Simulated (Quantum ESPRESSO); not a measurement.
# Rb$_{3}$BiCl$_{6}$: field gradients at the nuclei

```yaml
crystal:
  lattice:
    - [0.00000, 5.75181, 5.75181]
    - [5.75181, 0.00000, 5.75181]
    - [5.75181, 5.75181, 0.00000]
  atoms:
    - { symbol: Rb, position: [0.75000, 0.75000, 0.75000] }
    - { symbol: Rb, position: [0.25000, 0.25000, 0.25000] }
    - { symbol: Rb, position: [0.50000, 0.50000, 0.50000] }
    - { symbol: Bi, position: [0.00000, 0.00000, 0.00000] }
    - { symbol: Cl, position: [0.76579, 0.23421, 0.23421] }
    - { symbol: Cl, position: [0.23421, 0.76579, 0.76579] }
    - { symbol: Cl, position: [0.23421, 0.76579, 0.23421] }
    - { symbol: Cl, position: [0.76579, 0.23421, 0.76579] }
    - { symbol: Cl, position: [0.23421, 0.23421, 0.76579] }
    - { symbol: Cl, position: [0.76579, 0.76579, 0.23421] }
```
Geometry: a computed entry of the Materials Project; it was not checked against measured cells. It is Rb3BiCl6 in Fm-3m; whether this form has been observed was not checked. Stability against distortions was not tested.

Principal values are ordered |Vxx| ≤ |Vyy| ≤ |Vzz|, η = (Vxx − Vyy)/Vzz, and C_Q = eQVzz/h is given by its size. Cores are frozen. Against all-electron runs on small test molecules, this scheme's |Vzz| missed by −3 to −9 % on Cl.

Quadrupole moments taken as inputs (sizes, barn, from the tables of PySCF and pymatgen): ⁸⁵Rb 0.276, ²⁰⁹Bi 0.516, ³⁵Cl 0.0817.

Q: What do the calculations give at each independent site (field gradients by a PBE PAW density (pw.x of a modified build of Quantum ESPRESSO, JTH datasets) with the all-electron reconstruction of Petrilli and co-workers, 25 Ha, k-mesh 4×4×4 through Γ)?

A: 
```
site                          site symmetry  Vzz (10²¹ V/m²)   η_Q  ∣C_Q∣ (MHz)
----------------------------  -------------  ---------------  ----  -----------
Rb1 (atoms 1, 2)                       -43m                0     –     0 (⁸⁵Rb)
Rb2 (atom 3)                           m-3m                0     –     0 (⁸⁵Rb)
Bi (atom 4)                            m-3m                0     –    0 (²⁰⁹Bi)
Cl (atoms 5, 6, 7, 8, 9, 10)            4mm             7.83  0.00  15.5 (³⁵Cl)
```
